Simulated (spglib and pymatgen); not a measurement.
# Al2Ge(O2F)2 in Pnma

Space group Pnma (No. 62); a = 9.087 Å, b = 8.632 Å, c = 4.818 Å, α = β = γ = 90.00°

| atom | site | symmetry | x | y | z |
|---|---|---|---|---|---|
| Al | 8d | 1 | 0.1310 | 0.0822 | 0.5936 |
| Ge | 4c | .m. | 0.4400 | 0.2500 | 0.3993 |
| O | 8d | 1 | 0.4909 | 0.0841 | 0.2041 |
| O | 4c | .m. | 0.2462 | 0.2500 | 0.4587 |
| O | 4c | .m. | 0.0354 | 0.2500 | 0.7803 |
| F | 8d | 1 | 0.2492 | 0.5525 | 0.3957 |

Question: List all atoms of the conventional cell.

Answer: 36 atoms, in fractional coordinates:

```tsv
atom	x	y	z
Al	0.1310	0.0822	0.5936
Al	0.1310	0.4178	0.5936
Al	0.3690	0.5822	0.0936
Al	0.3690	0.9178	0.0936
Al	0.6310	0.0822	0.9064
Al	0.6310	0.4178	0.9064
Al	0.8690	0.5822	0.4064
Al	0.8690	0.9178	0.4064
Ge	0.0600	0.7500	0.8993
Ge	0.4400	0.2500	0.3993
Ge	0.5600	0.7500	0.6007
Ge	0.9400	0.2500	0.1007
O	0.0091	0.5841	0.7041
O	0.0091	0.9159	0.7041
O	0.4909	0.0841	0.2041
O	0.4909	0.4159	0.2041
O	0.5091	0.5841	0.7959
O	0.5091	0.9159	0.7959
O	0.9909	0.0841	0.2959
O	0.9909	0.4159	0.2959
O	0.2462	0.2500	0.4587
O	0.2538	0.7500	0.9587
O	0.7462	0.2500	0.0413
O	0.7538	0.7500	0.5413
O	0.0354	0.2500	0.7803
O	0.4646	0.7500	0.2803
O	0.5354	0.2500	0.7197
O	0.9646	0.7500	0.2197
F	0.2492	0.5525	0.3957
F	0.2492	0.9475	0.3957
F	0.2508	0.0525	0.8957
F	0.2508	0.4475	0.8957
F	0.7492	0.5525	0.1043
F	0.7492	0.9475	0.1043
F	0.7508	0.0525	0.6043
F	0.7508	0.4475	0.6043
```

Structure: Materials Project mp-561437, relaxed with DFT. By spglib and pymatgen, symprec 0.01 Å.
